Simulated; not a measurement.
Consider the energy of the reaction as written. Reaction: 2 cell B → cell A + C (graphite). A negative value means that the right-hand side lies lower.

Cell A: a cell of composition C95, 3.46 g/cm³, strained in plane, with a, b and their angle held at those of C (diamond, Fd-3m); spin state with PBE: run without spin, k-point mesh 5×4×2.
```
CELL_PARAMETERS angstrom
      5.02991     0.00005     0.05418
      0.00006     6.16071    -0.01057
      0.18973    -0.03022    17.67721
ATOMIC_POSITIONS crystal
  C  0.21832 0.65026 0.07325
  C  0.18376 0.32813 0.23080
  C  0.47984 0.73891 0.02694
  C  0.43509 0.40925 0.18926
  C  0.36348 0.97545 0.02040
  C  0.44256 0.66031 0.19335
  C  0.18210 0.40933 0.06534
  C  0.18635 0.07805 0.23038
  C  0.43469 0.32344 0.10441
  C  0.20292 0.74286 0.15246
  C  0.19278 0.99461 0.14898
  C  0.43650 0.07600 0.10254
  C  0.18081 0.66404 0.31710
  C  0.16790 0.32608 0.47251
  C  0.43389 0.74425 0.27473
  C  0.42139 0.40600 0.43766
  C  0.43284 0.99454 0.27086
  C  0.42817 0.65826 0.44120
  C  0.17900 0.41265 0.31430
  C  0.42862 0.32822 0.35388
  C  0.17360 0.75215 0.40444
  C  0.17399 0.00412 0.39358
  C  0.42552 0.07823 0.35313
  C  0.16170 0.04866 0.55970
  C  0.14970 0.38823 0.72718
  C  0.44829 0.97628 0.52696
  C  0.40023 0.30413 0.68610
  C  0.50016 0.73577 0.52209
  C  0.39938 0.05340 0.68930
  C  0.16157 0.29737 0.55849
  C  0.14796 0.63775 0.72427
  C  0.40716 0.38850 0.60174
  C  0.15554 0.96872 0.64443
  C  0.15511 0.72120 0.64026
  C  0.41349 0.63736 0.60062
  C  0.14549 0.05519 0.81232
  C  0.12810 0.40064 0.97641
  C  0.39442 0.97107 0.77125
  C  0.38633 0.31112 0.93669
  C  0.38947 0.72066 0.76790
  C  0.39347 0.05918 0.93788
  C  0.14464 0.30453 0.81065
  C  0.00744 0.63175 0.96376
  C  0.39077 0.38904 0.85234
  C  0.14387 0.97364 0.89427
  C  0.11955 0.72636 0.89098
  C  0.37895 0.63810 0.85027
  C  0.71323 0.66684 0.07486
  C  0.68344 0.32657 0.23001
  C  0.98435 0.74011 0.03645
  C  0.93539 0.40970 0.18936
  C  0.01981 0.97579 0.02586
  C  0.94450 0.66036 0.19248
  C  0.68352 0.41307 0.06564
  C  0.68507 0.07833 0.22883
  C  0.93569 0.32428 0.10550
  C  0.69687 0.74560 0.15332
  C  0.69090 0.99341 0.14508
  C  0.94821 0.07590 0.10470
  C  0.68140 0.65910 0.31408
  C  0.66763 0.31118 0.47732
  C  0.93635 0.74439 0.27426
  C  0.91954 0.40596 0.43766
  C  0.93364 0.99445 0.27054
  C  0.91333 0.65821 0.44135
  C  0.67906 0.41059 0.31252
  C  0.66862 0.06983 0.46823
  C  0.92410 0.32812 0.35382
  C  0.67477 0.73914 0.39499
  C  0.67439 0.98868 0.39116
  C  0.92851 0.07816 0.35298
  C  0.66014 0.05856 0.57822
  C  0.64895 0.38650 0.72755
  C  0.87980 0.97622 0.52703
  C  0.90451 0.30451 0.68606
  C  0.82832 0.73573 0.52227
  C  0.90566 0.05390 0.68901
  C  0.66102 0.30266 0.56609
  C  0.64568 0.63542 0.72739
  C  0.90949 0.38865 0.60180
  C  0.65455 0.96853 0.65328
  C  0.65287 0.71718 0.64721
  C  0.90193 0.63733 0.60094
  C  0.64698 0.05521 0.81260
  C  0.64326 0.39085 0.97485
  C  0.90020 0.97170 0.77058
  C  0.89012 0.29355 0.93755
  C  0.89568 0.72055 0.76553
  C  0.90603 0.05084 0.94079
  C  0.64442 0.30370 0.81086
  C  0.65721 0.62553 0.95900
  C  0.89241 0.38566 0.85142
  C  0.64478 0.97097 0.89683
  C  0.63074 0.72220 0.88572
  C  0.88493 0.64008 0.84513
```

Cell B: a cell of composition C48, 3.47 g/cm³, strained in plane, with a, b and their angle held at those of C (diamond, Fd-3m); spin state with PBE: run without spin, k-point mesh 9×4×2.
```xyz
48
Lattice="2.5151 0.0000 0.0000 0.0000 6.1607 0.0000 0.0000 0.0000 17.7979" Properties=species:S:1:pos:R:3 pbc="T T T"
C      1.1061     4.0443     1.3160
C      1.0011     1.9952     4.0787
C      2.4413     4.5550     0.5272
C      2.2540     2.5034     3.3490
C      2.2351     6.0084     0.3950
C      2.2915     4.0491     3.4101
C      0.9551     2.5303     1.1634
C      1.0211     0.4607     4.0438
C      2.2299     1.9837     1.8534
C      1.0521     4.5720     2.6998
C      1.0104     6.1091     2.5938
C      2.2545     0.4543     1.8100
C      1.0033     4.0466     5.5841
C      0.9520     1.9452     8.4753
C      2.2752     4.5608     4.8496
C      2.2315     2.5276     7.7890
C      2.2874     6.1064     4.7696
C      2.1931     4.0547     7.8404
C      0.9989     2.5124     5.5536
C      1.2432     0.5245     8.2166
C      2.2555     2.0020     6.2833
C      0.9746     4.5583     7.0471
C      1.0513     6.0835     6.9286
C      2.3079     0.4521     6.2008
C      0.5706     0.3562    10.2149
C      0.6756     2.4054    12.9776
C      1.7505     6.0063     9.4261
C      1.9378     1.8971    12.2479
C      1.9567     4.5529     9.2940
C      1.9003     0.3514    12.3091
C      0.7217     1.8703    10.0624
C      0.6556     3.9398    12.9428
C      1.9619     2.4169    10.7524
C      0.6247     5.9892    11.5988
C      0.6664     4.4521    11.4928
C      1.9373     3.9463    10.7089
C      0.6734     0.3540    14.4830
C      0.7247     2.4553    17.3743
C      1.9166     6.0004    13.7486
C      1.9603     1.8730    16.6880
C      1.9045     4.4548    13.6685
C      1.9987     0.3459    16.7393
C      0.6778     1.8881    14.4525
C      0.4335     3.8760    17.1156
C      1.9363     2.3985    15.1823
C      0.7021     6.0030    15.9461
C      0.6254     4.4777    15.8276
C      1.8839     3.9484    15.0998
```

Reference: C (graphite, P6₃/mmc), 4 atoms in the cell, k-point mesh 18×18×6 on the run's own vectors. Conventional cell: a = 2.465 Å, b = 2.465 Å, c = 6.742 Å, α = 90.00°, β = 90.00°, γ = 120.00°.

All numbers come from an electronic-structure code, plane waves with PAW, the program's default PAW set, cutoff 420 eV, 500 eV for r2SCAN. The structures are at rest with PBE+D3(BJ), within the held lattices; other levels are single points on them. HSE06 runs on coarser k-point meshes, mended by the PBE difference between the two meshes. Some cells are metallic or hold partly filled levels, where a hybrid on a coarse mesh is less sure. Neutral cells; Fermi-Dirac smearing of at most 0.05 eV in the solids, energies taken to zero width. The lattices are those relaxed with PBE+D3(BJ) or held as stated, so at other levels the solids can be strained, which adds to the spread. Larger cells are relaxed from a start prepared with the learned potential CHGNet, on a coarser mesh till forces fall under 0.03 eV/Å, which some starts already meet. A dispersion term (D3(BJ), or D4 for r2SCAN) was computed beside these levels and is taken off wherever the name lacks it. The PAW files were made for PBE and serve at the other functionals too. Space groups of crystals are read within 0.01 Å. No zero-point or thermal terms. Cells are local rest points, mostly with their start's symmetry. Values are for these cell sizes. The cells' k-point meshes differ in density, so the last digit is unsettled. Cell B has symmetry P2₁ within 0.02 Å and got no random move, so less symmetric positions, which may lie lower, weren't tried.

Problem. What value does r2SCAN+D4 give?

Solution. -4.55 eV, for 2 cell B → cell A + C (graphite).

Problem. What do the other levels give, and how wide is the spread?

Solution. 
| Functional | value (eV) | less r2SCAN+D4 |
|---|---|---|
| PBE | -4.41 | 0.14 |
| PBE+D3(BJ) | -4.21 | 0.34 |
| r2SCAN | -4.67 | -0.12 |
| HSE06 | -5.56 | -1.01 |

The levels shown span 1.35 eV, from HSE06 (-5.56) to PBE+D3(BJ) (-4.21).
